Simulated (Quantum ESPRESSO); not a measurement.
# Habitual settings against a tight run: TiBeB (P1, 3 atoms in the cell)

Self-consistent single point.

```yaml
crystal:
  lattice:
    - [3.27824, 0.00000, 0.00000]
    - [-1.63912, 2.83904, 0.00000]
    - [0.00000, 0.00000, 3.14291]
  atoms:
    - { symbol: Ti, position: [0.03164, 0.98828, 0.00785] }
    - { symbol: Be, position: [0.30799, 0.66854, 0.50036] }
    - { symbol: B, position: [0.66036, 0.34318, 0.49179] }
```

Method of the run: PBEsol, SSSP 1.1.2 efficiency (PBE) pseudopotentials (plane waves; Quantum ESPRESSO 7.5).

Base settings: ecutwfc = 50 Ry; ecutrho = 400 Ry; occupations = smearing; smearing = marzari-vanderbilt; degauss = 0.0036749 Ry; input_dft = pbesol; potentials = {Ti: ti_pbe_v1.4.uspp.F.UPF, Be: be_pbe_v1.4.uspp.F.UPF, B: b_pbe_v1.4.uspp.F.UPF}; K_POINTS = automatic 8 8 7 1 1 1; conv_thr = 1e-11 Ry.

Tight run (finer mesh or higher cutoff; not a proven limit): ecutwfc: 50 Ry → 70 Ry; ecutrho: 400 Ry → 560 Ry; conv_thr: 1e-11 Ry → 7.3e-11 Ry; K_POINTS: automatic 8 8 7 1 1 1 → automatic 11 11 10 1 1 1. It gave Fermi level (on the code's own zero) 11.82 eV; pressure -1.40 GPa; largest force (vector length) 2.055 eV/Å.

Quick runs, as changes from the base:
- A: ecutwfc: 50 Ry → 25 Ry; ecutrho: 400 Ry → 200 Ry; smearing: marzari-vanderbilt → fermi-dirac; degauss: 0.0036749 Ry → 0.0147 Ry; conv_thr: 1e-11 Ry → 7.3e-06 Ry; K_POINTS: automatic 8 8 7 1 1 1 → automatic 2 2 2 1 1 1
- B: ecutwfc: 50 Ry → 30 Ry; ecutrho: 400 Ry → 240 Ry; input_dft: pbesol → default; pseudopotentials: {Ti: ti_pbe_v1.4.uspp.F.UPF, Be: be_pbe_v1.4.uspp.F.UPF, B: b_pbe_v1.4.uspp.F.UPF} → {Ti: ti_lda_v1.4.uspp.F.UPF, Be: be_lda_v1.4.uspp.F.UPF, B: b_lda_v1.4.uspp.F.UPF}; K_POINTS: automatic 8 8 7 1 1 1 → automatic 3 3 3 1 1 1 [LDA (PZ)]
- C: ecutwfc: 50 Ry → 40 Ry; ecutrho: 400 Ry → 320 Ry; input_dft: pbesol → default; pseudopotentials: {Ti: ti_pbe_v1.4.uspp.F.UPF, Be: be_pbe_v1.4.uspp.F.UPF, B: b_pbe_v1.4.uspp.F.UPF} → {Ti: ti_lda_v1.4.uspp.F.UPF, Be: be_lda_v1.4.uspp.F.UPF, B: b_lda_v1.4.uspp.F.UPF}; K_POINTS: automatic 8 8 7 1 1 1 → automatic 2 2 2 1 1 1 [LDA (PZ)]
- D: ecutwfc: 50 Ry → 30 Ry; ecutrho: 400 Ry → 240 Ry; K_POINTS: automatic 8 8 7 1 1 1 → automatic 6 6 6 1 1 1
- E: ecutwfc: 50 Ry → 35 Ry; ecutrho: 400 Ry → 280 Ry; degauss: 0.0036749 Ry → 0.0147 Ry; K_POINTS: automatic 8 8 7 1 1 1 → automatic 4 4 4 1 1 1

Energies are extrapolated to zero smearing width, which holds to low order in the width alone (under cold and Methfessel-Paxton smearing the free energy itself is taken).

Dashes: pressure of A, not trusted under this conv_thr with d or f elements; energy of B, C, another energy zero.

† marks runs with another functional, U, potentials or spin treatment: their distance from the tight run is not a convergence error alone.

The count of work is k-points × plane waves × bands × iterations; it is no time. 

The starting cell comes from a database of computed structures (which also holds hypothetical and non-ambient phases and stackings), without a prior relaxation at this level. Its atoms were displaced at random from the sites of space group no. 187. Spin polarisation is off. In the base run, forces exceed 1 eV/Å.

```csv
run,energy less tight (meV/atom),pressure less tight (GPa),largest miss in a force vector (eV/Å),count of work / tight
A,217.6,–,0.188,0.00083
B†,–,-9.89,0.084,0.0071
C†,–,-4.93,0.307,0.0028
D,45.8,-4.65,0.078,0.055
E,1.5,-0.87,0.096,0.019
```

Among the runs at the tight run's level, the energy misses run from 1.5 to 217.6 meV/atom.
